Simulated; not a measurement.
**Whose spectrum is this?**

Method: r2SCAN, independent particles, without spin-orbit coupling, line width 0.15 eV (Gaussian); metals get a typed carrier damping. The response is along the first axis of the cell.

```tsv
E (eV)	Im ε
0.50	31.03
1.00	23.14
1.50	15.22
2.00	9.82
2.50	4.51
3.00	3.84
3.50	1.36
4.00	2.89
4.50	1.92
5.00	1.75
5.50	1.07
6.00	0.77
6.50	0.76
7.00	0.39
7.50	0.27
8.00	0.24
8.50	0.22
9.00	0.15
9.50	0.14
10.00	0.14
10.50	0.14
11.00	0.06
11.50	0.04
12.00	0.06
12.50	0.04
13.00	0.03
13.50	0.02
14.00	0.02
14.50	0.28
15.00	1.20
15.50	3.98
16.00	2.12
```

Which of these systems gave the spectrum?
A. BaHfO3 (P4mm)
B. Ba (Im-3m)
C. BaTe (Fm-3m)

B. Ba (Im-3m): a metal, with a Drude term, main peak of the conductivity above 1 eV at 18.55 eV. The others: BaHfO3 (P4mm), least direct gap 4.32 eV, ε∞ = 4.38 along the first axis, strongest peak along the first axis at 7.27 eV; BaTe (Fm-3m), least direct gap 2.13 eV, ε∞ = 6.04 along the first axis, strongest peak along the first axis at 5.62 eV.

Measured cost of this study's runs, whether or not they are used above, on shared hosts:

| run | level | formula | atoms | k-mesh | cutoff | dense mesh | hardware | wall time |
| --- | --- | --- | --- | --- | --- | --- | --- | --- |
| SCF and bands | PBE | Ba | 1 | 6×6×6 | 420 eV | – | 4 threads of Arm Neoverse V1 | 0.65 s |
| SCF and optical response | r2SCAN | Ba | 1 | 8×8×8 | 500 eV | 10×10×10 | 4 threads of Arm Neoverse V1 | 15 s |
| SCF and bands | PBE | BaHfO3 | 5 | 6×6×6 | 420 eV | – | 4 threads of Arm Neoverse V2 | 4.9 s |
| SCF and optical response | r2SCAN | BaHfO3 | 5 | 6×6×6 | 500 eV | 6×6×6 | 4 threads of Arm Neoverse V2 | 67 s |
| SCF and bands | PBE | BaTe | 2 | 6×6×6 | 420 eV | – | 4 threads of Intel Xeon 6975P-C (Granite Rapids) | 2 s |
| SCF and optical response | r2SCAN | BaTe | 2 | 6×6×6 | 500 eV | 8×8×8 | 4 threads of Intel Xeon 6975P-C (Granite Rapids) | 9.3 s |

[Logs are printed without paths, hosts, clocks, repeated set-up lines and the standing remarks that a program may print on its own settings, such as how far it seeks lower states.]
